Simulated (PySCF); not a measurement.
Gas-phase reaction: 4 CH₂FCF₃ + C₄H₈ (trans-2-butene) → 5 CH₃CF₃ + C₂HF

Computed with PySCF (xtb for GFN2) and rigid-rotor harmonic-oscillator thermochemistry at 1 bar. † marks an energy on the PBE0/def2-TZVP geometry and frequencies; other levels use their own. MP2 and CCSD(T) freeze the core. All species are closed-shell singlets. B3LYP is the form with VWN-RPA correlation. MP2 isn't extrapolated to the basis-set limit. CCSD(T) isn't extrapolated to the basis-set limit.

| level | ΔH°(298 K), kJ |
|---|---|
| B3LYP/def2-TZVP† | (withheld) |
| BLYP/def2-TZVP† | -26 |
| CCSD(T)/def2-SVP† | (withheld) |
| GFN2-xTB | (withheld) |
| MP2/def2-SVP† | -43 |
| MP2/def2-TZVPP† | -23 |
| PBE/def2-SVP | -19 |
| PBE/def2-TZVP† | -10 |
| PBE0/def2-SVP† | (withheld) |
| ωB97M-V/def2-TZVP† | -14 |

Q: Some entries are withheld; supply them.

A: 
- B3LYP/def2-TZVP†, ΔH°(298 K), kJ: -18
- CCSD(T)/def2-SVP†, ΔH°(298 K), kJ: -27
- GFN2-xTB, ΔH°(298 K), kJ: -53
- PBE0/def2-SVP†, ΔH°(298 K), kJ: -14
